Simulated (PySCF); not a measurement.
Gas-phase reaction: ZnCl2 + H2 → Zn + 2 HCl

Method: PySCF energies plus ideal-gas RRHO corrections (1 bar). † marks an energy on the PBE0/def2-TZVP geometry and frequencies; other levels use their own. All species are closed-shell singlets. Zn: all electrons, no relativistic terms. The harmonic model lacks anharmonicity and excited electronic states, which grow with temperature; levels with a mode under 35 cm⁻¹ are left out. Soft modes under 120 cm⁻¹ make the harmonic entropy rough for ZnCl2.

| level | ΔE electronic, kJ | ΔH°(298 K), kJ | ΔS°(298 K), J/K | ΔG°(2000 K), kJ |
|---|---|---|---|---|
| BLYP/def2-TZVP† | 169 | 173 | 127 | -63 |
| M06-2X/def2-TZVP† | 227 | 231 | 127 | -6 |
| PBE/def2-TZVP† | 195 | 198 | 127 | -38 |
| PBE0/def2-QZVP† | 216 | 219 | 127 | -17 |
| PBE0/def2-TZVP | 210 | 214 | 127 | -22 |
| LDA/def2-TZVP† | 219 | 223 | 127 | -13 |
ΔH° is lowest at BLYP/def2-TZVP† and highest at M06-2X/def2-TZVP†. No reference value is set beside these.
